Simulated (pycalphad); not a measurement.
CALPHAD calculation (pycalphad, COST 507 light-alloy database (1999)), 1 atm. The database dates from 1999; later assessments differ in places, in temperatures and in the compounds included. Amounts are mole fractions of atoms.

Task: Give the equilibrium state of Sn-22.93Zr (at.%) at 1475 K.

Result: 
```
T = 1475.00 K, P = 101325 Pa, N = 1 mol of atoms
G = -150472 J/mol, H = 17701 J/mol, S = 114.02 J/(mol K)  (SER reference)
chemical potentials (J/mol): Sn -129904, Zr -219605
phase             fraction      x(Sn)      x(Zr)
LIQUID              0.9423     0.7949     0.2051
SN3ZR5              0.0577     0.3750     0.6250
```

Task: Give the equilibrium state of Sn-22.93Zr (at.%) at 1100 K.

Result: SN2ZR, fraction 0.631, with 33.3 Zr at.%; liquid, fraction 0.369, with 5.2 Zr at.%.

Database names, with the compositions (at.%) that they take in these runs: SN3ZR5: Zr 62 Sn 38; SN2ZR: Sn 67 Zr 33.
